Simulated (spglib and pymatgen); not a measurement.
Hg in P6/mmm

Space group P6/mmm (No. 191); a = 5.467 Å, b = 5.467 Å, c = 3.185 Å, α = 90.00°, β = 90.00°, γ = 120.00°

```
atom  site  symmetry       x       y       z
----  ----  --------  ------  ------  ------
Hg      2d      -6m2  0.3333  0.6667  0.5000
Hg      1a     6/mmm  0.0000  0.0000  0.0000
```

The cell is strained by -3 % along [100]; perpendicular directions and fractional coordinates are kept.

Q: What space group results, and how do the sites split?

A: Orthorhombic, point group mmm (order 8, from 24), Pearson symbol oS6. Sites in one of the equivalent settings:

Space group Cmmm (No. 65); a = 5.303 Å, b = 9.469 Å, c = 3.185 Å, α = β = γ = 90.00°

| atom | site | symmetry | x | y | z |
|---|---|---|---|---|---|
| Hg | 4j | m2m | 0.5000 | 0.1667 | 0.5000 |
| Hg | 2a | mmm | 0.0000 | 0.0000 | 0.0000 |

The structure is the DFT-relaxed one (GGA, GGA+U or r2SCAN) of Materials Project entry mp-10861. By spglib and pymatgen, symprec 0.01 Å.
